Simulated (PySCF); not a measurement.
## Worked example: refractive index and permittivity of the vapour

Zn(SMe)(SiH3) (CH6SSiZn), SMILES C[S][Zn][SiH3].

Coordinates come from a ωB97X-D3(BJ)/def2-SVP optimisation. The structure was generated by enumeration; whether it is a known compound was not checked. Other conformers were not sampled.

r2SCAN/def2-TZVP (PySCF) gives a mean static polarisability of 92.5 bohr³ and a dipole moment of 1.38 D. Take an ideal gas at 298.15 K and 1 bar, whether or not the substance is that volatile.

**Question.** Work out n − 1 in the optical limit and the static ε − 1.

**Answer.** 
Polarisability volume α' = 92.5 × 0.148185 = 13.71 Å³. Number density N = p/kT = 2.43e-5 Å⁻³.
Dilute limit of Lorentz–Lorenz: n − 1 = 2π N α' = 0.0021.
Orientation term of Debye: μ²/(3kT) = 8.098 Å³ × μ²(D²) = 15.42 Å³.
ε − 1 = 4π N (α' + μ²/3kT) = 0.0089. Orientation of the dipole supplies 53 % of the static response; it can't follow optical fields. Vibrational polarisation and dispersion are left out.
